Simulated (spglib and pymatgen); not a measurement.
**Sr$_{2}$CoOsO$_{6}$ structure problem**

A powder of Sr₂CoOsO₆ is tetragonal.

Simulated powder pattern, Co Kα, λ = 1.79026 Å (kinematic, ideal powder, no thermal factors, no anomalous dispersion; the 18 strongest lines at most, above 1 %, up to 2θ = 90°):

| 2θ (°) | I/Imax (%) |
|---|---|
| 22.46 | 37 |
| 25.29 | 5.1 |
| 26.33 | 8.7 |
| 36.83 | 100 |
| 37.58 | 49 |
| 42.90 | 6.4 |
| 44.22 | 13 |
| 51.92 | 17 |
| 54.20 | 29 |
| 58.33 | 5.5 |
| 59.39 | 2.8 |
| 65.84 | 20 |
| 67.33 | 39 |
| 72.44 | 3.9 |
| 78.36 | 19 |
| 80.21 | 8.7 |
| 81.85 | 3.0 |
| 88.06 | 9.9 |

### Question
Index the lines and give the lattice centring and cell parameters.

### Answer
Centring I, a = b = 5.558 Å, c = 8.179 Å, α = β = γ = 90.00°. Lines: 22.46° (101), 25.29° (002), 26.33° (110), 36.83° (112), 37.58° (200), 42.90° (103), 44.22° (211)+(121), 51.92° (004), 54.20° (220), 58.33° (213)+(123), 59.39° (301), 65.84° (204), 67.33° (312)+(132), 72.44° (321)+(231), 78.36° (224), 80.21° (400), 81.85° (215)+(125), 88.06° (116). The structure behind the pattern has space group I4/m (No. 87); the lines alone need not fix it.

The structure is the DFT-relaxed one (GGA, GGA+U or r2SCAN) of Materials Project entry mp-1079403. By spglib and pymatgen, symprec 0.01 Å.
